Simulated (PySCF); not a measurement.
Gas-phase reaction: WOCl4 + 2 O = WO3 + 2 Cl2

Method: PySCF energies (xtb for GFN2) plus ideal-gas RRHO corrections (1 bar). † marks an energy on the PBE0/def2-TZVP geometry and frequencies; other levels use their own. MP2 freezes the core. Open shells (unrestricted): O (multiplicity 3, electronic degeneracy 9); the rest are closed-shell singlets. GFN2 has no spin-polarisation term. Spin-orbit splitting is ignored; it lowers the true energy and changes the entropy of O. W: scalar-relativistic def2 core potential, no spin-orbit coupling. MP2 isn't extrapolated to the basis-set limit; its ΔH°(298 K) is -159.7 kJ in def2-SVP and -221.5 kJ in def2-TZVPP. The harmonic model lacks anharmonicity and excited electronic states, which grow with temperature; levels with a mode under 35 cm⁻¹ are left out. Soft modes under 120 cm⁻¹ make the harmonic entropy rough for WOCl4.

ΔH° and ΔS° at 298 K: GFN2-xTB -710 kJ, 24 J/K; HF/def2-TZVP† 291 kJ, 22 J/K; MP2/def2-TZVPP† -221 kJ, 22 J/K; PBE/def2-TZVP† -298 kJ, 22 J/K; PBE0/def2-QZVP† -187 kJ, 22 J/K; LDA/def2-TZVP† -395 kJ, 22 J/K.

With the heat capacities included, give log10 K (1 bar) at 500, 1400, 1800, 2000, 2500 K from GFN2-xTB, HF/def2-TZVP†, MP2/def2-TZVPP†, PBE/def2-TZVP†, PBE0/def2-QZVP†, LDA/def2-TZVP†.


```csv
T (K),GFN2-xTB,HF/def2-TZVP†,MP2/def2-TZVPP†,PBE/def2-TZVP†,PBE0/def2-QZVP†,LDA/def2-TZVP†
500,75.3,-29.4,24.1,32.1,20.5,42.3
1400,26.9,-10.7,8.4,11.3,7.1,14.9
1800,20.9,-8.5,6.4,8.6,5.4,11.4
2000,18.7,-7.7,5.6,7.6,4.7,10.2
2500,14.8,-6.4,4.3,5.9,3.6,7.9
```
